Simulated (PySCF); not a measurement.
Gas-phase reaction: 5 SiH₂F₂ ⇌ SiF₄ + i-Si₄H₁₀ + 3 F₂

Method: PySCF energies plus ideal-gas RRHO corrections (1 bar). † marks an energy on the PBE0/def2-TZVP geometry and frequencies; other levels use their own. 6-31G* has spherical d functions here. All species are closed-shell singlets. B3LYP is the form with VWN-RPA correlation.

BLYP/def2-TZVP† gives ΔH°(298 K) = 2285 kJ.

Q: What do HF/6-31G*, B3LYP/6-31G*, ωB97M-V/def2-TZVP† give?

A: HF/6-31G*: 2503 kJ; B3LYP/6-31G*: 2243 kJ; ωB97M-V/def2-TZVP†: 2380 kJ. For scale, ΔH°(298 K) is 2285 kJ at this level, 2380 kJ at ωB97M-V/def2-TZVP†, and runs from 2087 to 2615 kJ over the 17 levels computed.
